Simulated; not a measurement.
# The Al2Te2 bilayer (AB) between two gates, part 3 of 3

How do the bands of the Al2Te2 bilayer (AB) follow a displacement field between two gates?

Plane-wave DFT, PBE-D3(BJ), built-in PAW.

So far, gap along the path (eV): step 3 (gated layer, displacement field 0, start network) 1.37; step 4 (displacement field 0.905 V/nm) 1.36; step 5 (displacement field 1.81 V/nm) 1.32; step 6 (displacement field 2.71 V/nm) 1.25.

## 7. Gated layer, displacement field 3.62 V/nm

input.yaml reads:

```yaml
crystal:
  lattice:
    - [4.0628259816, 0.0, 0.0]
    - [-2.0314129908, 3.5185105112, 0.0]
    - [0.0, 0.0, 56.3500166884]
  atoms:
    - { symbol: Te, position: [0.3333333333, 0.6666666667, 0.3788818754] }
    - { symbol: Al, position: [0.0, 0.0, 0.4017634299] }
    - { symbol: Al, position: [0.0, 0.0, 0.4469886323] }
    - { symbol: Te, position: [0.3333333333, 0.6666666667, 0.4698366778] }
    - { symbol: Te, position: [0.6666666667, 0.3333333333, 0.5301397265] }
    - { symbol: Al, position: [0.3333333333, 0.6666666667, 0.5530134162] }
    - { symbol: Al, position: [0.3333333333, 0.6666666667, 0.5982347096] }
    - { symbol: Te, position: [0.6666666667, 0.3333333333, 0.6211181246] }
  periodic: [true, true, false]
  symmetry: { detect: true }
kpoints:
  mp_grid: { grid: [24, 24, 1] }
  band_path:
    path: [[0, 0, 0], [0.5, 0, 0], [0.33333333, 0.33333333, 0], [0, 0, 0]]
    npoints: 16
hamiltonian:
  xc: pbe
  dispersion: d3bj
scf:
  occupations: { method: fermi_dirac, width: 0.02585 }
  convergence: { dr2_threshold: 1.0e-10 }
output:
  forces: true
  eigenvalues: true
  dos: { projected: true, e_range: [-3, 3], de: 0.01 }
  write_potential: true
  write_density: true
  volumetric_format: npy
  elf: true
external_charges:
  - { charge: 0, barrier: 10, axis: 3, height: 38.5, sigma: 0.25 }
  - { charge: -0.02859, axis: 3, height: 40.0, sigma: 0.5 }
  - { charge: 0, barrier: 10, axis: 3, height: 17.85, sigma: 0.25 }
  - { charge: 0.02859, axis: 3, height: 16.35, sigma: 0.5 }
```

Launch:

```bash
$ dft run input.yaml --threads 4 --pin off --max-ram 8192MiB --backend cpu --events-out ev --progress --plain --runs-dir out
```

Numbers of over 12 decimals in the logs are rounded to 6 here.

What it wrote:

```text
[...]
Crystal: 8 atoms, lattice volume = 805.529 Å³
Basis set: ecut = 420 eV, 15753 PW (Γ), exchange–correlation on 60×60×768 points (8 copies of the dense FFT grid, shifted against one another)
Bands: 46, of which v1, the nominal top of the filled ones, is band 38 counted from 1 (37 counted from 0)
Symmetry: 6 space group operations
[...]
k-points: 61 of 576 (time reversal used)
[...]
--- Band table (eV; the first three rows and the last of 61) ---
  k-point 0: bands = [... 34 lower, -5.5848, -5.3754, -5.3754, -4.8939, -2.8277, -2.5481, -2.3266, -2.1297, ... 4 higher]
  k-point 1: bands = [... 34 lower, -5.6056, -5.5264, -5.4040, -4.8769, -2.6965, -2.4305, -2.2142, -2.0121, ... 4 higher]
  k-point 2: bands = [... 34 lower, -5.6949, -5.5882, -5.4849, -4.8662, -2.4130, -2.2697, -1.9818, -1.8438, ... 4 higher]
  k-point 60: bands = [... 34 lower, -6.8600, -6.8351, -6.3357, -6.3000, -3.6067, -3.2822, -2.2823, -1.9738, ... 4 higher]
[key lines of the parts left out:]
SCF converged after 16 iterations
Free energy (F): -30074.928788 eV
Fermi energy:    -4.261022 eV
```

Elapsed: 2.7 min, on 4 threads of Arm Neoverse V1, shared host; peak memory 2.4 GiB.

The gap, the smaller of path and mesh, is 1.179 eV.

## 8. Gated layer, displacement field -1.81 V/nm

input.yaml: that of step 7 with these lines changed.

```diff
@@ -37,4 +37,4 @@
   - { charge: 0, barrier: 10, axis: 3, height: 38.5, sigma: 0.25 }
-  - { charge: -0.02859, axis: 3, height: 40.0, sigma: 0.5 }
+  - { charge: 0.014295, axis: 3, height: 40.0, sigma: 0.5 }
   - { charge: 0, barrier: 10, axis: 3, height: 17.85, sigma: 0.25 }
-  - { charge: 0.02859, axis: 3, height: 16.35, sigma: 0.5 }
+  - { charge: -0.014295, axis: 3, height: 16.35, sigma: 0.5 }
```

What it wrote:

```text
[...]
Crystal: 8 atoms, lattice volume = 805.529 Å³
Basis set: ecut = 420 eV, 15753 PW (Γ), exchange–correlation on 60×60×768 points (8 copies of the dense FFT grid, shifted against one another)
Bands: 46, of which v1, the nominal top of the filled ones, is band 38 counted from 1 (37 counted from 0)
Symmetry: 6 space group operations
[...]
k-points: 61 of 576 (time reversal used)
[...]
--- Band table (eV; the first three rows and the last of 61) ---
  k-point 0: bands = [... 34 lower, -5.6227, -5.4766, -5.4766, -4.9202, -2.7408, -2.4848, -2.3642, -2.2135, ... 4 higher]
  k-point 1: bands = [... 34 lower, -5.6378, -5.5908, -5.5047, -4.9038, -2.6069, -2.3663, -2.2541, -2.0954, ... 4 higher]
  k-point 2: bands = [... 34 lower, -5.7321, -5.5843, -5.5620, -4.8937, -2.3144, -2.2044, -2.0247, -1.9182, ... 4 higher]
  k-point 60: bands = [... 34 lower, -6.7567, -6.6368, -6.5319, -6.3272, -3.5780, -3.2814, -2.1899, -2.0053, ... 4 higher]
[key lines of the parts left out:]
SCF converged after 16 iterations
Free energy (F): -30074.960453 eV
Fermi energy:    -4.235682 eV
```

Run time: 2.5 min. Hardware: 4 threads; peak memory 2.4 GiB.

The density of states has structure finer than the step of the table below, so its rows give means over 0.1 eV, whole bins alone (the curve runs from -3 to 2.53 eV). Peaks (eV: height): -2.73: 11.0, -2.65: 14.8, -2.41: 15.6, -2.10: 13.4, -2.02: 9.70, -1.30: 12.0, 2.22: 10.7.

Table of density of states by energy, zero at the Fermi level of the run, which the smearing sets inside the gap; means over each step:

energy (eV), density of states (states/eV a cell) and a bar:
```
     -2.9        6.2 ##################
     -2.8        6.5 ##################
     -2.7        9.4 ###########################
     -2.6        9.7 ###########################
     -2.5        8.5 ########################
     -2.4       10.6 ##############################
     -2.3        9.8 ############################
     -2.2        7.9 ######################
     -2.1        8.0 #######################
     -2.0        6.9 ####################
     -1.9        5.4 ###############
     -1.8        4.8 ##############
     -1.7        4.6 #############
     -1.6        3.9 ###########
     -1.5        3.4 ##########
     -1.4        3.6 ##########
     -1.3        6.1 #################
     -1.2        1.0 ###
     -1.1        1.0 ###
     -1.0        1.0 ###
     -0.9        1.0 ###
     -0.8        1.1 ###
     -0.7        1.8 #####
     -0.6        0.0 
     -0.5        0.0 
     -0.4        0.0 
     -0.3        0.0 
     -0.2        0.0 
     -0.1        0.0 
      0.0        0.0 
      0.1        0.0 
      0.2        0.0 
      0.3        0.0 
      0.4        0.0 
      0.5        0.0 
      0.6        0.1 
      0.7        1.7 #####
      0.8        1.9 #####
      0.9        2.9 ########
      1.0        4.0 ###########
      1.1        4.9 ##############
      1.2        5.0 ##############
      1.3        4.5 #############
      1.4        4.2 ############
      1.5        4.2 ############
      1.6        4.2 ############
      1.7        4.1 ############
      1.8        4.3 ############
      1.9        4.8 ##############
      2.0        5.7 ################
      2.1        5.2 ###############
      2.2        6.7 ###################
      2.3        5.3 ###############
      2.4        5.7 ################
```

The gap, the smaller of path and mesh, is 1.290 eV.

## 9. The series together

This step: plane-wave DFT, PBE-D3(BJ), built-in PAW; response to a displacement field between two gates.

The potential behind each gate is read from every run and counted from the uncharged case.

Numbers from this step:

* electrostatic distance between the gates: 9.028 Å
* geometric distance between the gates: 23.65 Å

Electron's potential behind the upper gate less behind the lower, less the value without field. Table of step of the electron's potential energy between the gates by displacement field D/eps0:

| displacement field D/eps0 (V/nm) | step of the electron's potential energy between the gates (eV) |
| --- | --- |
| -1.81 | -1.63 |
| 0.00 | 0 |
| 0.90 | 0.817 |
| 1.81 | 1.63 |
| 2.71 | 2.45 |
| 3.62 | 3.27 |

The smaller of the gaps on the path and on the k-mesh, counted as 0 under 0.03 eV. The gap by displacement field D/eps0:

| displacement field D/eps0 (V/nm) | gap (eV) |
| --- | --- |
| -1.81 | 1.29 |
| 0.00 | 1.37 |
| 0.90 | 1.36 |
| 1.81 | 1.32 |
| 2.71 | 1.25 |
| 3.62 | 1.18 |

By hand: 3.62 V/nm over the 23.65 Å between the sheets would give 8.56 V in vacuum; the run has 3.27 V, as over 9.03 Å.

## 10. A changed input

This step: plane-wave DFT, PBE-D3(BJ), built-in PAW.

A run with a changed input: it repeats the earlier run at 0.905 V/nm with basis.xc_grid to 4 and basis.ecutwfc to 350 eV.

input.yaml: that of step 8 with these lines changed.

```diff
@@ -30,3 +30,2 @@
   eigenvalues: true
-  dos: { projected: true, e_range: [-3, 3], de: 0.01 }
   write_potential: true
@@ -34,7 +33,9 @@
   volumetric_format: npy
-  elf: true
 external_charges:
   - { charge: 0, barrier: 10, axis: 3, height: 38.5, sigma: 0.25 }
-  - { charge: 0.014295, axis: 3, height: 40.0, sigma: 0.5 }
+  - { charge: -0.007148, axis: 3, height: 40.0, sigma: 0.5 }
   - { charge: 0, barrier: 10, axis: 3, height: 17.85, sigma: 0.25 }
-  - { charge: -0.014295, axis: 3, height: 16.35, sigma: 0.5 }
+  - { charge: 0.007148, axis: 3, height: 16.35, sigma: 0.5 }
+basis:
+  xc_grid: 4
+  ecutwfc: "350 eV"
```

What it wrote:

```text
Warning: basis.ecutwfc = 350 eV is below the records' recommended 420 eV, and the density's cutoff is lower with it unless basis.ecutrho_ratio is high enough to keep the records' density cutoff: compare with a run at a higher cutoff
[...]
Crystal: 8 atoms, lattice volume = 805.529 Å³
Basis set: ecut = 350 eV, 12027 PW (Γ), exchange–correlation on 100×100×1440 points (64 copies of the dense FFT grid, shifted against one another)
Bands: 46, of which v1, the nominal top of the filled ones, is band 38 counted from 1 (37 counted from 0)
Symmetry: 6 space group operations
[...]
k-points: 61 of 576 (time reversal used)
[...]
SCF iter  16: F=-30074.934290 eV  HF=-30074.934290 eV  |F-HF|=2.98e-10  |Δ(HF+E_count)|=  5.46e-11  Δρ=3.00e-8  dr2=2.59e-11  ethr=1.00e-12  ⟨swp⟩=24.3  Hψ=21739  notcnv=0
SCF 1 converged in 16 iterations: F = -30074.934290 eV  dr2 = 2.59e-11
[...]
SCF converged after 16 iterations
Free energy (F): -30074.934290 eV
[...]
Internal energy: -30074.934290 eV  (E = F + TS)
E sigma→0 (E₀):  -30074.934290 eV
Fermi energy:    -4.216439 eV
[...]
--- Forces (eV/Å), atoms and charges each counted from 1 ---
  atom   1  Te     0.00000000    -0.00000000    -0.00037058
  atom   2  Al     0.00000000    -0.00000000     0.01131023
  atom   3  Al     0.00000000    -0.00000000     0.01452946
  atom   4  Te    -0.00000000     0.00000000    -0.00862506
  atom   5  Te    -0.00000000     0.00000000    -0.01334273
  atom   6  Al     0.00000000    -0.00000000     0.00707200
  atom   7  Al     0.00000000    -0.00000000     0.01310082
  atom   8  Te    -0.00000000    -0.00000000    -0.02199202
  external charge   1     0.00000000     0.00000000     0.01511933
  external charge   2     0.00000000     0.00000000    -0.00032401
  external charge   3     0.00000000     0.00000000    -0.01680065
  external charge   4     0.00000000     0.00000000     0.00032270
  max |Σ_I F_I| component, the external charges' with the atoms': 5.08e-7 eV/Å
--- Band table (eV; the first three rows and the last of 61) ---
  k-point 0: bands = [... 34 lower, -5.6453, -5.5633, -5.5633, -4.9330, -2.7045, -2.4069, -2.3895, -2.2999, ... 4 higher]
  k-point 1: bands = [... 34 lower, -5.6731, -5.5904, -5.5895, -4.9181, -2.5672, -2.2891, -2.2803, -2.1833, ... 4 higher]
  k-point 2: bands = [... 34 lower, -5.7526, -5.6673, -5.5451, -4.9104, -2.2632, -2.1397, -2.0471, -2.0025, ... 4 higher]
  k-point 60: bands = [... 34 lower, -6.7476, -6.6918, -6.4706, -6.3890, -3.4393, -3.4227, -2.1376, -2.0597, ... 4 higher]
```

Elapsed: 1.9 min, on 4 threads; peak memory 2 GiB; 7.6 min of CPU time.

| quantity | this run | earlier run | difference |
| --- | --- | --- | --- |
| gap along the path (eV) | 1.360 | 1.361 | -9.2e-4 |
| smallest direct gap along the path (eV) | 2.228 | 2.229 | -8.9e-4 |
| gap on the k-mesh (eV) | 1.360 | 1.361 | -9.2e-4 |
| potential beyond the upper barrier and gate, less the barrier, from the Fermi level (eV) | 4.611 | 4.611 | 4.5e-4 |

Nothing in the table moves by 0.01 in its unit. The run took 16 SCF cycles against 15.

The change did no harm here.

## 11. The same run with other settings

This step: plane-wave DFT, PBE-D3(BJ), built-in PAW, but for the change named below.

An input spoilt on purpose, to show how the run answers: it repeats the earlier run at 0.905 V/nm with hamiltonian.xc from pbe to gga, and scf.max_iter set to 100.

input.yaml: that of step 10 with these lines changed.

```diff
@@ -22,3 +22,3 @@
 hamiltonian:
-  xc: pbe
+  xc: gga
   dispersion: d3bj
@@ -27,2 +27,3 @@
   convergence: { dr2_threshold: 1.0e-10 }
+  max_iter: 100
 output:
@@ -38,4 +39 @@
   - { charge: 0.007148, axis: 3, height: 16.35, sigma: 0.5 }
-basis:
-  xc_grid: 4
-  ecutwfc: "350 eV"
```

What it wrote:

```text
Error: YAML parse error: error: line 23 column 7: hamiltonian.xc: unknown variant `gga`, expected one of `lda`, `lda-pw`, `pw92`, `pbe`, `pbesol`, `rpbe`, `revpbe`, `blyp`, `pbe0`, `revpbe0`, `b3lyp`, `b3lyp5`, `hse06`, `wpbeh`, `hiss`, `lc_wpbe`, `cam_b3lyp`, `hf`, `r2scan`, `r2scanh`, `r2scan0`, `r2scan50`
  --> <input>:23:7
   |
21 |     npoints: 16
22 | hamiltonian:
23 |   xc: gga
   |       ^ hamiltonian.xc: unknown variant `gga`, expected one of `lda`, `lda-pw`, `pw92`, `pbe`, `pbesol`, `rpbe`, `revpbe`, `blyp`, `pbe0`, `revpbe0`, `b3lyp`, `b3lyp5`, `hse06`, `wpbeh`, `hiss`, `lc_wpbe`, `cam_b3lyp`, `hf`, `r2scan`, `r2scanh`, `r2scan0`, `r2scan50`
24 |   dispersion: d3bj
25 | scf:
   |
```

Wall time 0.03 s (4 threads); peak memory 0.022 GiB.

The run ended with an error.

The program's message: “Error: YAML parse error: error: line 23 column 7: hamiltonian.xc: unknown variant `gga`, expected one of `lda`, `lda-pw`, `pw92`, `pbe`, `pbesol`, `rpbe`, `revpbe`, `blyp`, `pbe0`, `revpbe0`, `b3lyp`, …”

The fault put into the input: an unknown functional.

## 12. Summary of results

| Item | Value |
| --- | --- |
| gap with uncharged gates | 1.37 eV |
| electrostatic distance between the gates | 9.03 Å |
| geometric distance between the gates | 23.7 Å |
| gap at 3.62 V/nm | 1.18 eV |

The gap goes from 1.37 to 1.18 eV at 3.6 V/nm. The layers screen the field: the voltage is that of a vacuum gap 14.6 Å narrower than the real distance. The gates are charged sheets behind model barriers, not atoms. Gaps are the smaller of those on the path and on the mesh; band edges between these points would make them smaller still. Spin-orbit coupling is left out, which matters for the bands of elements this heavy.

[Logs are printed without paths, hosts, clocks, repeated set-up lines and the standing remarks that a program may print on its own settings, such as how far it seeks lower states.]

[Hosts, paths, dates, database ids (printed as entryN), source tags and the programs' standing remarks are cut or masked in the printed files.]

[Maps of the electrostatic potential energy from the program leave out the sawtooth potential of an applied field or a dipole correction, so their vacuum need not be flat; planar profiles and work functions include it.]

[The density of states shown here was stored with 400 of the rows of the run's finer table, so its peaks can read low, often by over a quarter, or be missed, and its means over a window can be off by a tenth or more.]
